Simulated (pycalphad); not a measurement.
All values are pycalphad results on the COST 507 light-alloy database (1999) (1 atm), not direct measurements. The database dates from 1999; later assessments differ in places, in temperatures and in the compounds included. Not assessed as a whole: an extrapolation from subsystems, which can miss ternary compounds. Phase fractions are per mole of atoms.

**Question.** Give the equilibrium state of Al-12.3Fe-0.98Cu (at.%) at 1000 K.

**Answer.** 
```
T = 1000.00 K, P = 101325 Pa, N = 1 mol of atoms
G = -55279 J/mol, H = 10946 J/mol, S = 66.22 J/(mol K)  (SER reference)
chemical potentials (J/mol): Al -43005, Fe -137418, Cu -110404
phase             fraction      x(Al)      x(Fe)      x(Cu)
LIQUID              0.5144     0.9666     0.0144     0.0191
AL13FE4             0.4856     0.7619     0.2381       none
```

**Question.** Give the equilibrium state of Al-12.3Fe-0.98Cu (at.%) at 650 K.

**Answer.** 
```
T = 650.00 K, P = 101325 Pa, N = 1 mol of atoms
G = -35958 J/mol, H = -5921 J/mol, S = 46.21 J/(mol K)  (SER reference)
chemical potentials (J/mol): Al -22401, Fe -128947, Cu -68518
phase             fraction      x(Al)      x(Fe)      x(Cu)
AL13FE4             0.5218     0.7643     0.2357       none
FCC_A1              0.4553     0.9950   3.59e-06     0.0050
ALCU_THETA          0.0229     0.6713       none     0.3287
```

Database names, with the compositions (at.%) that they take in these runs: AL13FE4: Al 76 Fe 24; ALCU_THETA: Al 67 Cu 32. FCC_A1 is fcc. An entry "none" or "no" means that the model of the phase leaves that element out.
